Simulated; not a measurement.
**YSI, from a guessed structure to a relaxed one**

This structure for YSI is made up. Its elements were placed in a known structure type with a cell scaled to their sizes. What cell does the guess relax to, and how far off was it?

Main program and level: unnamed code; DFT, r2SCAN, plane-wave PAW, files of the set soft_1, scalar-relativistic, no spin, cell and ions relaxed at zero pressure; PAW set soft_1, in the first sound run; inputs show where later runs differ.

## 1. The structure

It takes space group P3m1 (No. 156, trigonal). Conventional cell: a = 4.135 Å, b = 4.135 Å, c = 6.620 Å, α = 90.00°, β = 90.00°, γ = 120.00°. Nearest to I lie 3 Y at 3.01 Å and 3 S at 3.15 Å. Nearest to Y lie 3 I at 3.01 Å and 3 S at 3.63 Å. S has 3 I at 3.15 Å and 3 Y at 3.63 Å nearest. Farther neighbours and most contacts between anions are not listed.

## 2. Relaxation of the guess

The guessed cell has no reason to be at equilibrium. It is relaxed with the atoms, within the space group of the guess.

File input.yaml:

```yaml
crystal:
  lattice:
    - [4.135, 0.0, 0.0]
    - [-2.0675, 3.581015045, 0.0]
    - [0.0, 0.0, 6.62]
  atoms:
    - { symbol: I, position: [0.666666667, 0.333333333, 0.7244] }
    - { symbol: "Y", position: [0.333333333, 0.666666667, 0.0007] }
    - { symbol: S, position: [0.0, 0.0, 0.4145] }
kpoints:
  mp_grid: { grid: [8, 8, 4] }
scf:
  occupations: { method: fermi_dirac, width: 0.05 }
hamiltonian:
  xc: r2scan
  pseudopotentials: { kind: paw, paw: { folder: soft_1 } }
relax:
  f_tol: 0.015
  max_steps: 70
  cell: {}
output:
  forces: true
  stress: true
```

Command:

```bash
$ dft run input.yaml --threads 4 --pin off --max-ram 10240MiB --backend cpu --events-out ev --progress --plain --runs-dir out
```

Numbers of over 12 decimals in the logs are rounded to 6 here.

Output:

```text
Engine: dft, aarch64-unknown-linux-gnu
Pseudopotentials: kind: paw
Pseudopotential: I, paw, valence charge 17, recommended cutoff 500 eV (meta_gga), soft_1/I.paw
Pseudopotential: Y, paw, valence charge 11, recommended cutoff 500 eV (meta_gga), soft_1/Y.paw
Pseudopotential: S, paw, valence charge 6, recommended cutoff 500 eV (meta_gga), soft_1/S.paw
Functional definition: r2SCAN
  parameter k0 = 0.174
  parameter k1 = 0.065
  parameter a1 = 4.9479
  exchange = r2scan_x(k0 = k0, k1 = k1, a1 = a1)
  correlation = r2scan_c
Crystal: 3 atoms, lattice volume = 98.026 Å³
Basis set: ecut = 500 eV, 2503 PW (Γ), exchange–correlation on 128×128×200 points (64 copies of the dense FFT grid, shifted against one another)
Bands: 21, of which v1, the nominal top of the filled ones, is band 17 counted from 1 (16 counted from 0)
Symmetry: 6 space group operations
Space group: P3m1 (ITA 156), of the structure as read, at distance tolerance 4.6e-5 Å
k-points: 35 of 256 (time reversal used)
Non-local potential: I, projectors of the file, l = 0: 2, l = 1: 2, l = 2: 2, l = 3: 1
Non-local potential: Y, projectors of the file, l = 0: 3, l = 1: 2, l = 2: 2, l = 3: 1
Non-local potential: S, projectors of the file, l = 0: 2, l = 1: 2, l = 2: 1
PAW form: soft (Blöchl's): semilocal exchange-correlation on the pseudo side does not see the compensation charge
PAW frozen core: I, regenerated for the run's functional (the file was generated under x = pbe(κ = 0.804, μ = 0.219515), c = pbe(β = 0.066725))
PAW frozen core: Y, regenerated for the run's functional (the file was generated under x = pbe(κ = 0.804, μ = 0.219515), c = pbe(β = 0.066725))
PAW frozen core: S, regenerated for the run's functional (the file was generated under x = pbe(κ = 0.804, μ = 0.219515), c = pbe(β = 0.066725))
PAW one-centre angular grid: I, 590 points (default); XC on 160 Gauss nodes
PAW one-centre angular grid: Y, 590 points (default); XC on 160 Gauss nodes
PAW one-centre angular grid: S, 302 points (default); XC on 160 Gauss nodes
Initial density: superposition of atomic densities (chi_scale 0.1, normalization cell, long waves kept (reshape's long-wave potential 0.07 eV rms))
Initial wavefunctions: pseudopotential atomic-orbital guess
Functional: x = r2scan, c = r2scan; τ floored in thin density (d = 2e-4 eV/Å³)
SCF iter   1: F=—  HF=-12298.165632 eV  |F-HF|=—  |Δ(HF+E_count)|=         —  Δρ=6.66e-2  dr2=2.09e1  dr2_τ=2.52e-1  ethr=3.10e-3  ⟨swp⟩=6.9  Hψ=3727  notcnv=0
preconditioner: auto → Kerker (q_TF=auto, 2.287 Å⁻¹)  [metal: Δε(μ)=0.075 eV  Ē_g=5.806 eV  σ=0.050 eV  W_gap=0.35  n_scr=22 (ndim 8)  ℏωp=15.0 eV  f_vac=0.000  D(μ)=2.12/eV (n_scr^D=10)]
SCF iter   2: F=—  HF=-12295.538686 eV  |F-HF|=—  |Δ(HF+E_count)|=    2.63e0  Δρ=2.91e-2  dr2=3.44e0  dr2_τ=2.01e-1  ethr=3.10e-3  ⟨swp⟩=3.3  Hψ=1840  notcnv=0
preconditioner: auto → Resta (q_TF=auto, 2.287 Å⁻¹)  ε∞=5.8  [insulator: Δε(μ)=0.673 eV  Ē_g=6.863 eV  σ=0.050 eV  W_gap=1.00  n_scr=22 (ndim 8)  ℏωp=15.0 eV  f_vac=0.001  D(μ)=0.00/eV (n_scr^D=0)  ε∞_Penn≈5.8]
SCF iter   3: F=—  HF=-12295.065413 eV  |F-HF|=—  |Δ(HF+E_count)|=   4.73e-1  Δρ=1.78e-2  dr2=1.43e0  dr2_τ=7.40e-2  ethr=3.10e-3  ⟨swp⟩=4.5  Hψ=1321  notcnv=0  defer=4
SCF iter   4: F=—  HF=-12294.980862 eV  |F-HF|=—  |Δ(HF+E_count)|=   8.46e-2  Δρ=7.17e-3  dr2=1.64e-1  dr2_τ=2.26e-3  ethr=3.10e-3  ⟨swp⟩=2.9  Hψ=1173  notcnv=0
SCF iter   5: F=—  HF=-12294.987920 eV  |F-HF|=—  |Δ(HF+E_count)|=   7.06e-3  Δρ=3.73e-3  dr2=2.98e-2  dr2_τ=9.42e-4  ethr=4.83e-4  ⟨swp⟩=3.6  Hψ=1266  notcnv=0  defer=1
SCF iter   6: F=—  HF=-12294.985072 eV  |F-HF|=—  |Δ(HF+E_count)|=   2.85e-3  Δρ=1.00e-3  dr2=1.76e-3  dr2_τ=3.48e-5  ethr=8.75e-5  ⟨swp⟩=2.9  Hψ=1392  notcnv=0
SCF iter   7: F=—  HF=-12294.985219 eV  |F-HF|=—  |Δ(HF+E_count)|=   1.48e-4  Δρ=2.13e-4  dr2=1.16e-4  dr2_τ=3.99e-6  ethr=5.19e-6  ⟨swp⟩=2.1  Hψ=1032  notcnv=0
SCF iter   8: F=—  HF=-12294.985248 eV  |F-HF|=—  |Δ(HF+E_count)|=   2.87e-5  Δρ=6.34e-5  dr2=1.04e-5  dr2_τ=3.12e-7  ethr=3.41e-7  ⟨swp⟩=2.1  Hψ=994  notcnv=0
SCF iter   9: F=—  HF=-12294.985250 eV  |F-HF|=—  |Δ(HF+E_count)|=   1.90e-6  Δρ=1.72e-5  dr2=3.34e-7  dr2_τ=1.35e-8  ethr=3.05e-8  ⟨swp⟩=2.1  Hψ=991  notcnv=0
SCF iter  10: F=—  HF=-12294.985250 eV  |F-HF|=—  |Δ(HF+E_count)|=   3.07e-7  Δρ=6.21e-6  dr2=1.26e-7  dr2_τ=1.50e-9  ethr=2.94e-10  ⟨swp⟩=5.7  Hψ=2929  notcnv=0
SCF iter  11: F=-12294.985250 eV  HF=-12294.985250 eV  |F-HF|=1.13e-9  |Δ(HF+E_count)|=   2.44e-8  Δρ=2.05e-6  dr2=4.43e-9  dr2_τ=7.49e-11  ethr=2.94e-10  ⟨swp⟩=5.0  Hψ=2563  notcnv=0
SCF 1 converged in 11 iterations: F = -12294.985250 eV  dr2 = 4.43e-9
  greatest PAW one-centre occupation: 0.999 electrons in one spin orbital (limit 2), on the I atom at site 0 (counted from 0), in its partial waves of l = 2
relax step   1: F+E_penalty+E_count = -12294.98525038 eV  Δ(F+E_penalty+E_count) = +0.000e0 eV  max|allowed force component| = 3.787e0 eV/Å  Δτ_max = 0.0000 Å  P = -3.154 GPa  Ω = 98.026 Å³  (11 SCF iters, dr2 threshold 1.00e-7 eV, accepted)
Crystal: 3 atoms, lattice volume = 96.112 Å³
Basis set: ecut = 500 eV, 2429 PW (Γ), exchange–correlation on 128×128×200 points (64 copies of the dense FFT grid, shifted against one another)
Initial density: handed on by an earlier stage of this run
Initial wavefunctions: those handed on with the density
iter 1 solved again at ethr=6.76e-4 eV; its pass at ethr=3.10e-3 eV (dr2=2.30e-1 eV) is discarded
SCF iter   1: F=—  HF=-12296.620060 eV  |F-HF|=—  |Δ(HF+E_count)|=         —  Δρ=1.14e-2  dr2=2.35e-1  dr2_τ=1.60e0  ethr=6.76e-4  ⟨swp⟩=1.4  Hψ=5139  notcnv=0
preconditioner: auto → Resta (q_TF=auto, 2.294 Å⁻¹)  ε∞=5.2  [insulator: Δε(μ)=0.498 eV  Ē_g=7.413 eV  σ=0.050 eV  W_gap=0.98  n_scr=22 (ndim 8)  ℏωp=15.2 eV  f_vac=0.005  D(μ)=0.01/eV (n_scr^D=0)  ε∞_Penn≈5.2]
SCF iter   2: F=—  HF=-12296.545230 eV  |F-HF|=—  |Δ(HF+E_count)|=   7.48e-2  Δρ=6.17e-3  dr2=7.01e-2  dr2_τ=3.74e-3  ethr=6.76e-4  ⟨swp⟩=3.5  Hψ=1451  notcnv=0
SCF iter   3: F=—  HF=-12296.537627 eV  |F-HF|=—  |Δ(HF+E_count)|=   7.60e-3  Δρ=3.18e-3  dr2=1.61e-2  dr2_τ=1.73e-3  ethr=2.06e-4  ⟨swp⟩=2.7  Hψ=1022  notcnv=0
SCF iter   4: F=—  HF=-12296.536503 eV  |F-HF|=—  |Δ(HF+E_count)|=   1.12e-3  Δρ=1.06e-3  dr2=2.55e-3  dr2_τ=8.04e-5  ethr=4.74e-5  ⟨swp⟩=2.0  Hψ=1132  notcnv=0
SCF iter   5: F=—  HF=-12296.536552 eV  |F-HF|=—  |Δ(HF+E_count)|=   4.82e-5  Δρ=2.95e-4  dr2=9.38e-5  dr2_τ=3.00e-6  ethr=7.49e-6  ⟨swp⟩=2.0  Hψ=942  notcnv=0
SCF iter   6: F=—  HF=-12296.536580 eV  |F-HF|=—  |Δ(HF+E_count)|=   2.85e-5  Δρ=6.50e-5  dr2=7.95e-6  dr2_τ=4.18e-7  ethr=2.76e-7  ⟨swp⟩=3.0  Hψ=1402  notcnv=0
[...]
SCF iter   2: F=—  HF=-12298.016476 eV  |F-HF|=—  |Δ(HF+E_count)|=   1.79e-2  Δρ=5.47e-3  dr2=3.07e-2  dr2_τ=3.46e-3  ethr=4.86e-4  ⟨swp⟩=3.3  Hψ=1342  notcnv=0  defer=1
SCF iter   3: F=—  HF=-12298.013500 eV  |F-HF|=—  |Δ(HF+E_count)|=   2.98e-3  Δρ=2.68e-3  dr2=6.67e-3  dr2_τ=7.61e-4  ethr=9.04e-5  ⟨swp⟩=2.4  Hψ=1065  notcnv=0
SCF iter   4: F=—  HF=-12298.013780 eV  |F-HF|=—  |Δ(HF+E_count)|=   2.80e-4  Δρ=6.23e-4  dr2=6.56e-4  dr2_τ=3.22e-5  ethr=1.96e-5  ⟨swp⟩=2.4  Hψ=992  notcnv=0
SCF iter   5: F=—  HF=-12298.013921 eV  |F-HF|=—  |Δ(HF+E_count)|=   1.42e-4  Δρ=1.62e-4  dr2=3.78e-5  dr2_τ=1.09e-6  ethr=1.93e-6  ⟨swp⟩=2.0  Hψ=912  notcnv=0
SCF iter   6: F=—  HF=-12298.013935 eV  |F-HF|=—  |Δ(HF+E_count)|=   1.34e-5  Δρ=3.34e-5  dr2=1.48e-6  dr2_τ=1.57e-7  ethr=1.11e-7  ⟨swp⟩=2.0  Hψ=966  notcnv=0
SCF iter   7: F=-12298.013935 eV  HF=-12298.013935 eV  |F-HF|=5.87e-8  |Δ(HF+E_count)|=   6.79e-7  Δρ=9.66e-6  dr2=1.25e-7  dr2_τ=1.85e-9  ethr=8.82e-10  ⟨swp⟩=5.8  Hψ=3045  notcnv=0
SCF 3 converged in 7 iterations: F = -12298.013935 eV  dr2 = 1.25e-7
relax step   3: F+E_penalty+E_count = -12298.01393531 eV  Δ(F+E_penalty+E_count) = -1.477e0 eV  max|allowed force component| = 3.918e0 eV/Å  Δτ_max = 0.1958 Å  P = -5.266 GPa  Ω = 94.101 Å³  energy of the carried Pulay correction = +5.446e-4 eV  (7 SCF iters, dr2 threshold 3.00e-7 eV, accepted)
[... from here on, the SCF cycles and remarks between the steps are left out ...]
relax step   4: F+E_penalty+E_count = -12299.11062999 eV  Δ(F+E_penalty+E_count) = -1.097e0 eV  max|allowed force component| = 2.590e0 eV/Å  Δτ_max = 0.1993 Å  P = -3.187 GPa  Ω = 91.697 Å³  energy of the carried Pulay correction = +8.895e-4 eV  (7 SCF iters, dr2 threshold 3.00e-7 eV, accepted)
relax step   5: F+E_penalty+E_count = -12299.61176758 eV  Δ(F+E_penalty+E_count) = -5.011e-1 eV  max|allowed force component| = 7.712e-1 eV/Å  Δτ_max = 0.1991 Å  P = +0.552 GPa  Ω = 90.223 Å³  energy of the carried Pulay correction = +1.105e-3 eV  (7 SCF iters, dr2 threshold 3.00e-7 eV, accepted)
relax step   6: F+E_penalty+E_count = -12299.70961193 eV  Δ(F+E_penalty+E_count) = -9.784e-2 eV  max|allowed force component| = 4.336e-1 eV/Å  Δτ_max = 0.1742 Å  P = +0.766 GPa  Ω = 96.400 Å³  energy of the carried Pulay correction = +2.230e-4 eV  (7 SCF iters, dr2 threshold 3.00e-7 eV, accepted)
relax step   7: F+E_penalty+E_count = -12299.72786747 eV  Δ(F+E_penalty+E_count) = -1.826e-2 eV  max|allowed force component| = 7.036e-2 eV/Å  Δτ_max = 0.0233 Å  P = +0.503 GPa  Ω = 97.742 Å³  energy of the carried Pulay correction = +3.866e-5 eV  (5 SCF iters, dr2 threshold 3.00e-7 eV, accepted)
relax step   8: F+E_penalty+E_count = -12299.73139595 eV  Δ(F+E_penalty+E_count) = -3.528e-3 eV  max|allowed force component| = 4.058e-2 eV/Å  Δτ_max = 0.0151 Å  P = -0.059 GPa  Ω = 99.711 Å³  energy of the carried Pulay correction = -2.272e-4 eV  (6 SCF iters, dr2 threshold 3.00e-7 eV, accepted)
relax step   9: F+E_penalty+E_count = -12299.73204981 eV  Δ(F+E_penalty+E_count) = -6.539e-4 eV  max|allowed force component| = 3.742e-2 eV/Å  Δτ_max = 0.0124 Å  P = -0.010 GPa  Ω = 100.318 Å³  energy of the carried Pulay correction = -3.082e-4 eV  (6 SCF iters, dr2 threshold 1.03e-7 eV, accepted)
relax step  10: F+E_penalty+E_count = -12299.73229178 eV  Δ(F+E_penalty+E_count) = -2.420e-4 eV  max|allowed force component| = 7.572e-3 eV/Å  Δτ_max = 0.0102 Å  P = +0.012 GPa  Ω = 100.723 Å³  energy of the carried Pulay correction = -3.618e-4 eV  (5 SCF iters, dr2 threshold 8.75e-8 eV, accepted)
Initial wavefunctions: pseudopotential atomic-orbital guess (no wavefunctions were taken with the density)
iter 1 solved again at ethr=3.91e-7 eV; its pass at ethr=3.10e-3 eV (dr2=1.33e-4 eV) is discarded
SCF iter   1: F=—  HF=-12299.731346 eV  |F-HF|=—  |Δ(HF+E_count)|=         —  Δρ=2.64e-4  dr2=1.49e-6  dr2_τ=1.03e-6  ethr=3.91e-7  ⟨swp⟩=3.0  Hψ=6055  notcnv=0
preconditioner: auto → Resta (q_TF=auto, 2.277 Å⁻¹)  ε∞=3.9  [insulator: Δε(μ)=3.546 eV  Ē_g=8.735 eV  σ=0.050 eV  W_gap=1.00  n_scr=22 (ndim 8)  ℏωp=14.8 eV  f_vac=0.093  D(μ)=0.00/eV (n_scr^D=0)  ε∞_Penn≈3.9]
SCF iter   2: F=—  HF=-12299.732620 eV  |F-HF|=—  |Δ(HF+E_count)|=   1.27e-3  Δρ=1.33e-4  dr2=4.18e-7  dr2_τ=6.50e-6  ethr=4.40e-9  ⟨swp⟩=3.0  Hψ=1457  notcnv=0
SCF iter   3: F=—  HF=-12299.732725 eV  |F-HF|=—  |Δ(HF+E_count)|=   1.05e-4  Δρ=1.71e-5  dr2=2.20e-8  dr2_τ=1.03e-7  ethr=1.23e-9  ⟨swp⟩=2.4  Hψ=1156  notcnv=0
SCF iter   4: F=—  HF=-12299.732727 eV  |F-HF|=—  |Δ(HF+E_count)|=   1.52e-6  Δρ=1.74e-6  dr2=3.38e-9  dr2_τ=1.33e-10  ethr=6.47e-11  ⟨swp⟩=3.0  Hψ=1416  notcnv=0
SCF iter   5: F=—  HF=-12299.732727 eV  |F-HF|=—  |Δ(HF+E_count)|=   5.42e-9  Δρ=3.66e-7  dr2=2.73e-10  dr2_τ=1.50e-11  ethr=9.94e-12  ⟨swp⟩=2.0  Hψ=1015  notcnv=0
SCF iter   6: F=—  HF=-12299.732727 eV  |F-HF|=—  |Δ(HF+E_count)|=  2.51e-10  Δρ=1.56e-7  dr2=7.11e-11  dr2_τ=1.23e-12  ethr=1.00e-12  ⟨swp⟩=2.0  Hψ=1019  notcnv=0
SCF iter   7: F=-12299.732727 eV  HF=-12299.732727 eV  |F-HF|=7.28e-12  |Δ(HF+E_count)|=  2.91e-11  Δρ=5.54e-8  dr2=6.64e-12  dr2_τ=4.07e-13  ethr=1.00e-12  ⟨swp⟩=7.0  Hψ=3401  notcnv=0
SCF 11 converged in 7 iterations: F = -12299.732727 eV  dr2 = 6.64e-12
relax step  11: F+E_penalty+E_count = -12299.73272666 eV  Δ(F+E_penalty+E_count) = -4.349e-4 eV  max|allowed force component| = 7.556e-3 eV/Å  Δτ_max = 0.0000 Å  P = +0.018 GPa  Ω = 100.723 Å³  stress off target by 1.95e-2 GPa  SCF on the basis re-selected at this cell (its energy is not comparable with the rows above)  (7 SCF iters)
basis re-selected at this cell: Δ(F+E_penalty+E_count) = -4.349e-4 eV, ΔP = +0.006 GPa vs the last step (what re-selecting the basis moved, of the pressure what is left beyond the Pulay correction that the steps carried, after the strain that the cell walked since its last selection, with what the two solves' SCF thresholds leave and, on support functions, any second-order correction that the steps lacked; it is no m [...]
SCF converged after 7 iterations
Free energy (F): -12299.732727 eV
Harris-Foulkes:  -12299.732727 eV  (|F-HF|=7.28e-12)
Internal energy: -12299.732727 eV  (E = F + TS)
E sigma→0 (E₀):  -12299.732727 eV
Fermi energy:    6.405361 eV
--- Per-component energies (eV) ---
  E_band       = -568.840622
  E_kinetic    = 579.984684
  E_local      = -3355.765340  (includes V_loc(G=0)·N_el)
  E_nonlocal   = 175.270834
  E_hartree    = 1416.608551
  E_xc         = -360.660122
  E_vxc        = -439.906002  (∫ρ·V_xc dr)
  E_paw        = -8254.424117  (= ΣΔE_a)
  E_vpaw       = -385.315484  (= ΣTr[D̂ρ^β])
  E_aug_tail   = -0.000701  (compensation charges beyond the density's cutoff)
  E_vtau       = 23.674205  (kinetic-family band-sum trace: ∫τ·v_τ [+ j·A + Jᵃ·Aᵃ] dr)
  E_ewald      = -2500.555888
  E_core_change = -0.190629  (= ΣΔE_core)
  E_smearing   = -0.000000  (= −TS)
  E_closure    = 0.000000  (closes the sum)
  Σ components = -12299.732727   (vs F -12299.732727, Δ=0.00e0)
--- Forces (eV/Å), atoms counted from 1 ---
  atom   1  I      0.00000000    -0.00000000    -0.00056790
  atom   2  Y      0.00000000     0.00000000     0.00755558
  atom   3  S     -0.00000000     0.00000000    -0.00698986
  max |Σ_I F_I| component: 2.18e-6 eV/Å
--- Stress (GPa, compression-positive) ---
        0.016995       0.000000       0.000000
        0.000000       0.016995      -0.000000
        0.000000      -0.000000       0.019477
  P = ⅓ Tr σ = 0.0178 GPa (0.178 kbar)
--- Relaxed structure (10 steps of the walk, 10 accepted, 1 SCFs on fresh bases) ---
  F+E_penalty+E_count = -12299.73272666 eV   max|allowed force component| = 7.556e-3 eV/Å   (the final SCF, on the basis selected at the relaxed cell)
  cell:  # Å, volume = 100.7226 Å³
    - [4.160674, 0, 9.677445589858938e-18]
    - [-2.080337, 3.603249, -4.83872279492947e-18]
    - [1.5493274438143514e-17, 0, 6.718448]
  atoms:
    - { symbol: I, position: [0.666667, 0.333333, 0.785329] }
    - { symbol: Y, position: [0.333333, 0.666667, 0.092792] }
    - { symbol: S, position: [-2.7198350809176636e-17, 0, 0.261479] }
```

The job ended after 50 s (4 threads of Arm Neoverse V1, shared host; peak memory 0.6 GiB).

Step by step:

| step | energy less that of the first step (eV) | largest force component (eV/Å) | pressure (GPa) | volume (Å³) |
| --- | --- | --- | --- | --- |
| 1 | 0.0000 | 3.7866 | -3.15 | 98.03 |
| 2 | -1.5513 | 4.2876 | -5.12 | 96.11 |
| 3 | -3.0287 | 3.9183 | -5.27 | 94.10 |
| 4 | -4.1254 | 2.5898 | -3.19 | 91.70 |
| 5 | -4.6265 | 0.7712 | 0.55 | 90.22 |
| 6 | -4.7244 | 0.4336 | 0.77 | 96.40 |
| 7 | -4.7426 | 0.0704 | 0.50 | 97.74 |
| 8 | -4.7461 | 0.0406 | -0.06 | 99.71 |
| 9 | -4.7468 | 0.0374 | -0.01 | 100.32 |
| 10 | -4.7470 | 0.0076 | 0.01 | 100.72 |
| 11* | -4.7475 | 0.0076 | 0.02 | 100.72 |

Relaxation steps marked * repeat the geometry before them on a plane-wave basis chosen anew for their cell, so energy and pressure can jump there.

Forces are held to the 6 operations that the run works with; a distortion that breaks them can't arise in this run.

| conventional cell, symmetrised | before | after | change |
| --- | --- | --- | --- |
| a (Å) | 4.135 | 4.161 | +0.6 % |
| b (Å) | 4.135 | 4.161 | +0.6 % |
| c (Å) | 6.620 | 6.718 | +1.5 % |
| volume (Å³/atom) | 32.68 | 33.57 | +2.8 % |

The atoms that moved most (Å, as changes of fractional coordinates times the final cell):

| atom | dx | dy | dz | length |
| --- | --- | --- | --- | --- |
| S3 | 0.000 | 0.000 | -1.028 | 1.028 |
| Y2 | 0.000 | 0.000 | 0.619 | 0.619 |
| I1 | 0.000 | 0.000 | 0.409 | 0.409 |

The relaxed structure:

```cif
data_structure
_symmetry_space_group_name_H-M 'P 1'
_symmetry_Int_Tables_number 1
_cell_length_a 4.1607
_cell_length_b 4.1607
_cell_length_c 6.7184
_cell_angle_alpha 90.000
_cell_angle_beta 90.000
_cell_angle_gamma 120.000
_cell_volume 100.72
loop_
_atom_site_label
_atom_site_type_symbol
_atom_site_fract_x
_atom_site_fract_y
_atom_site_fract_z
_atom_site_occupancy
I1 I 0.66667 0.33333 0.78533 1
Y2 Y 0.33333 0.66667 0.09279 1
S3 S 0.00000 0.00000 0.26148 1
```

This step gave:

| Item | Value |
| --- | --- |
| free energy | -12299.7327 eV |
| Fermi energy | 6.405 eV |
| gap by band count | 3.546 eV |
| electrons | 34 |
| symmetry operations | 6 |
| pressure | 0.01782 GPa |

Shortest distances by pair of elements, guess and relaxed (not always the same contact):

| pair | guess (Å) | relaxed (Å) |
| --- | --- | --- |
| S–Y | 3.634 | 2.656 |
| I–Y | 3.007 | 3.168 |
| I–S | 3.148 | 4.000 |
| I–I | 4.135 | 4.161 |
| Y–Y | 4.135 | 4.161 |

The relaxation ends with a largest force component of 0.0076 eV/Å and a pressure of 0.02 GPa.

[end of part 1 of 2]

[Logs are printed without paths, hosts, clocks, repeated set-up lines and the standing remarks that a program may print on its own settings, such as how far it seeks lower states.]

[Hosts, paths, dates, database ids (printed as entryN), source tags and the programs' standing remarks are cut or masked in the printed files.]
